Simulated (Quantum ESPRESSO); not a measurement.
# Worked example: self-consistent single point of a (001) slab of Ag (cut from a parent of space group no. 225; 4 atoms in the cell) in Quantum ESPRESSO

Computed with PBE, PSlibrary PAW (PBE) pseudopotentials (plane waves; Quantum ESPRESSO 7.5).

The input file:

```fortran
&CONTROL
 calculation = 'scf'
 outdir = './tmp'
 pseudo_dir = './'
 tprnfor = .true.
 tstress = .true.
/
&SYSTEM
 ibrav = 6
 celldm(1) = 5.492540004
 celldm(3) = 6.93807420334
 nat = 4
 ntyp = 1
 ecutwfc = 50
 ecutrho = 300
 occupations = 'smearing'
 smearing = 'fd'
 degauss = 0.0073499
/
&ELECTRONS
 conv_thr = 1.0e-11
 mixing_beta = 0.5
 mixing_mode = 'local-TF'
/
ATOMIC_SPECIES
Ag   107.8682  Ag.pbe-n-kjpaw_psl.1.0.0.UPF
ATOMIC_POSITIONS {angstrom}
Ag    0.000000000    0.000000000    9.055205928
Ag   -1.453263500    1.453263500    6.999998447
Ag    0.000000000    0.000000000   13.165701553
Ag   -1.453263500    1.453263500   11.110494072
K_POINTS {automatic}
7 7 1  0 0 0
```

Output (repeated stretches shortened):

```
     file Ag.pbe-n-kjpaw_psl.1.0.0.UPF: wavefunction(s)  5S 5P renormalized
     G-vector sticks info
     --------------------
     sticks:   dense  smooth     PW     G-vecs:    dense   smooth      PW
     Sum         725     481    145               100847    55019    9135

     bravais-lattice index     =            6
     lattice parameter (alat)  =       5.4925  a.u.
     unit-cell volume          =    1149.6314 (a.u.)^3
     number of atoms/cell      =            4
     number of atomic types    =            1
     number of electrons       =        44.00
     number of Kohn-Sham states=           26
     kinetic-energy cutoff     =      50.0000  Ry
     charge density cutoff     =     300.0000  Ry
     scf convergence threshold =      1.0E-11
     mixing beta               =       0.5000
     number of iterations used =            8  local-TF  mixing
     Exchange-correlation= SLA  PW   PBX  PBC
                           (   1   4   3   4   0   0   0)

     crystal axes: (cart. coord. in units of alat)
               a(1) = (   1.000000   0.000000   0.000000 )
               a(2) = (   0.000000   1.000000   0.000000 )
               a(3) = (   0.000000   0.000000   6.938074 )

     reciprocal axes: (cart. coord. in units 2 pi/alat)
               b(1) = (  1.000000  0.000000  0.000000 )
               b(2) = (  0.000000  1.000000  0.000000 )
               b(3) = (  0.000000  0.000000  0.144132 )

     ./Ag.pbe-n-kjpaw_psl.1.0.0.UPF
     Pseudo is Projector augmented-wave + core cor, Zval = 11.0
     Shape of augmentation charge: PSQ
     Using radial grid of 1237 points,  6 beta functions with:
     Q(r) pseudized with 0 coefficients

     atomic species   valence    mass     pseudopotential
     Ag               11.00   107.86820     Ag( 1.00)

     16 Sym. Ops., with inversion, found ( 8 have fractional translation)

   Cartesian axes

     site n.     atom                  positions (alat units)
         1        Ag     tau(   1) = (   0.0000000   0.0000000   3.1154728  )
         2        Ag     tau(   2) = (  -0.5000000   0.5000000   2.4083721  )
         3        Ag     tau(   3) = (   0.0000000   0.0000000   4.5297021  )
         4        Ag     tau(   4) = (  -0.5000000   0.5000000   3.8226014  )

     number of k points=    10  Fermi-Dirac smearing, width (Ry)=  0.0073
                       cart. coord. in units 2pi/alat
        k(    1) = (   0.0000000   0.0000000   0.0000000), wk =   0.0408163
        k(    2) = (   0.0000000   0.1428571   0.0000000), wk =   0.1632653
        k(    3) = (   0.0000000   0.2857143   0.0000000), wk =   0.1632653
   [... 7 lines left out ...]

     Dense  grid:   100847 G-vectors     FFT dimensions: (  32,  32, 216)

     Smooth grid:    55019 G-vectors     FFT dimensions: (  30,  30, 180)

     Initial potential from superposition of free atoms

     starting charge      43.9984, renormalised to      44.0000

     negative rho (up, down):  6.172E-05 0.000E+00

     Self-consistent Calculation

     iteration #  1     ecut=    50.00 Ry     beta= 0.50
     Davidson diagonalization with overlap
     ethr =  1.00E-02,  avg # of iterations =  4.0

     Threshold (ethr) on eigenvalues was too large:
     Diagonalizing with lowered threshold

     Davidson diagonalization with overlap
     ethr =  2.02E-04,  avg # of iterations =  5.5

     total energy              =   -1421.15666813 Ry
     estimated scf accuracy    <       0.09299175 Ry

     iteration #  2     ecut=    50.00 Ry     beta= 0.50
     Davidson diagonalization with overlap
     ethr =  2.11E-04,  avg # of iterations =  1.6

     total energy              =   -1421.14514444 Ry
     estimated scf accuracy    <       0.05087484 Ry

     iteration #  3     ecut=    50.00 Ry     beta= 0.50
     Davidson diagonalization with overlap
     ethr =  1.16E-04,  avg # of iterations =  2.0

     total energy              =   -1421.14961570 Ry
     estimated scf accuracy    <       0.00659090 Ry

   [... 11 blocks of this kind left out ...]

     iteration # 15     ecut=    50.00 Ry     beta= 0.50
     Davidson diagonalization with overlap
     ethr =  6.94E-13,  avg # of iterations =  2.6

     negative rho (up, down):  8.247E-07 0.000E+00

     total energy              =   -1421.14974626 Ry
     estimated scf accuracy    <          3.3E-11 Ry

     iteration # 16     ecut=    50.00 Ry     beta= 0.50
     Davidson diagonalization with overlap
     ethr =  1.00E-13,  avg # of iterations =  3.5

     negative rho (up, down):  7.893E-07 0.000E+00

     End of self-consistent calculation

          k = 0.0000 0.0000 0.0000 (  6869 PWs)   bands (ev):

    -4.4729  -3.4763  -3.3157  -3.1294  -2.8699  -2.8511  -2.3568  -2.0927
    -1.8213  -1.8213  -1.2526  -1.2526  -1.2015  -1.1165  -0.9186  -0.6296
    -0.5966  -0.5966  -0.3219  -0.2398  -0.1731  -0.1731   0.0695   2.4874
     4.0248   6.6715

          k = 0.0000 0.1429 0.0000 (  6847 PWs)   bands (ev):

    -4.0967  -3.3073  -3.0722  -2.9343  -2.8237  -2.5189  -2.1645  -1.9473
    -1.8923  -1.7708  -1.5309  -1.3868  -1.2770  -1.0609  -0.9476  -0.9093
    -0.7221  -0.6187  -0.4842  -0.4604  -0.3214  -0.1434   0.7113   3.0419
     4.7572   7.0600

   [... 8 blocks of this kind left out ...]

     the Fermi energy is     2.4410 ev

!    total energy              =   -1421.14974626 Ry
     estimated scf accuracy    <          3.7E-12 Ry
     smearing contrib. (-TS)   =      -0.00396461 Ry
     internal energy E=F+TS    =   -1421.14578165 Ry

     The total energy is F=E-TS. E is the sum of the following terms:
     one-electron contribution =   -1842.91123588 Ry
     hartree contribution      =     967.02142497 Ry
     xc contribution           =     -89.26816558 Ry
     ewald contribution        =     653.27265819 Ry
     one-center paw contrib.   =   -1109.26046335 Ry

     convergence has been achieved in  16 iterations

     negative rho (up, down):  7.893E-07 0.000E+00

     Forces acting on atoms (cartesian axes, Ry/au):

     atom    1 type  1   force =     0.00000000    0.00000000   -0.00558520
     atom    2 type  1   force =     0.00000000    0.00000000    0.00017115
     atom    3 type  1   force =     0.00000000    0.00000000   -0.00017115
     atom    4 type  1   force =     0.00000000    0.00000000    0.00558520

     Total force =     0.007902     Total SCF correction =     0.000007

     negative rho (up, down):  7.893E-07 0.000E+00
          total   stress  (Ry/bohr**3)                   (kbar)     P=       -7.06
  -0.00005212   0.00000000   0.00000000           -7.67        0.00        0.00
   0.00000000  -0.00005212   0.00000000            0.00       -7.67        0.00
   0.00000000   0.00000000  -0.00003967            0.00        0.00       -5.84

   JOB DONE.
```

The run converged in 16 iterations.

The starting cell has typed, rounded lattice constants, without a prior relaxation at this level. The slab is cut from that crystal, and its faces are unrelaxed. Its lattice was rescaled by up to half a per cent.

Cost on one core of a shared machine: roughly 90 s.
